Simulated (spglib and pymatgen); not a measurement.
## Ce(SiPd)2 in I4/mmm

Space group I4/mmm (No. 139); a = b = 4.236 Å, c = 9.906 Å, α = β = γ = 90.00°

| atom | site | symmetry | x | y | z |
|---|---|---|---|---|---|
| Ce | 2a | 4/mmm | 0.0000 | 0.0000 | 0.0000 |
| Si | 4e | 4mm | 0.0000 | 0.0000 | 0.3809 |
| Pd | 4d | -4m2 | 0.0000 | 0.5000 | 0.2500 |

### Question
Describe the stacking of atomic layers parallel to (110) and the surface mesh of an ideal cut.

### Answer
Surface mesh 5.788 Å × 5.788 Å, angle 117.7°, area 29.67 Å². The stacking repeats (up to a lateral shift) every 2.995 Å. Layers (atoms within 0.1 Å grouped), per mesh:

| layer | height (Å) | atoms | gap to next (Å) |
|---|---|---|---|
| 1 | 0.00 | Pd2 | 1.50 |
| 2 | 1.50 | Ce Si2 | 1.50 |

Structure: Materials Project mp-3826, relaxed with DFT. Analysis: spglib and pymatgen, 0.01 Å.
